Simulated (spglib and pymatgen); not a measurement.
**LaPd5: one structure**

```cif
data_LaPd5
_chemical_formula_sum 'La1 Pd5'
_space_group_name_H-M_alt 'P6/mmm'
_space_group_IT_number 191
_space_group_name_Hall '-P 6 2'
_cell_length_a 5.34116
_cell_length_b 5.34116
_cell_length_c 4.48770
_cell_angle_alpha 90.000
_cell_angle_beta 90.000
_cell_angle_gamma 120.000
loop_
_atom_site_label
_atom_site_type_symbol
_atom_site_symmetry_multiplicity
_atom_site_Wyckoff_symbol
_atom_site_fract_x
_atom_site_fract_y
_atom_site_fract_z
_atom_site_occupancy
La1 La 1 a 0.00000 0.00000 0.00000 1
Pd1 Pd 3 g 0.50000 0.50000 0.50000 1
Pd2 Pd 2 c 0.33333 0.66667 0.00000 1
```

Q: Compute the powder pattern for Fe Kα radiation (λ = 1.93735 Å).

A: Simulated powder pattern, Fe Kα, λ = 1.93735 Å (kinematic, ideal powder, no thermal factors, no anomalous dispersion; the 30 strongest lines at most, above 1 %, up to 2θ = 90°):

| 2θ (°) | d (Å) | I/Imax (%) | hkl |
|---|---|---|---|
| 24.18 | 4.626 | 12 | (1 0 -1 0) |
| 35.00 | 3.221 | 22 | (1 0 -1 1) |
| 42.53 | 2.671 | 22 | (1 1 -2 0) |
| 49.52 | 2.313 | 30 | (2 0 -2 0) |
| 49.93 | 2.295 | 100 | (1 1 -2 1) |
| 51.15 | 2.244 | 34 | (0002) |
| 56.22 | 2.056 | 30 | (2 0 -2 1) |
| 57.35 | 2.019 | 2.2 | (1 0 -1 2) |
| 67.29 | 1.748 | 1.3 | (2 1 -3 0) |
| 68.65 | 1.718 | 11 | (1 1 -2 2) |
| 72.97 | 1.629 | 5.6 | (2 1 -3 1) |
| 73.95 | 1.610 | 18 | (2 0 -2 2) |
| 77.84 | 1.542 | 3.9 | (3 0 -3 0) |
| 83.26 | 1.458 | 24 | (3 0 -3 1) |
| 85.78 | 1.423 | 1.9 | (1 0 -1 3) |
| 89.24 | 1.379 | 1.2 | (2 1 -3 2) |

Coordinates from mp-30753 of the Materials Project (computed, not measured). (spglib and pymatgen; tolerance 0.01 Å.)
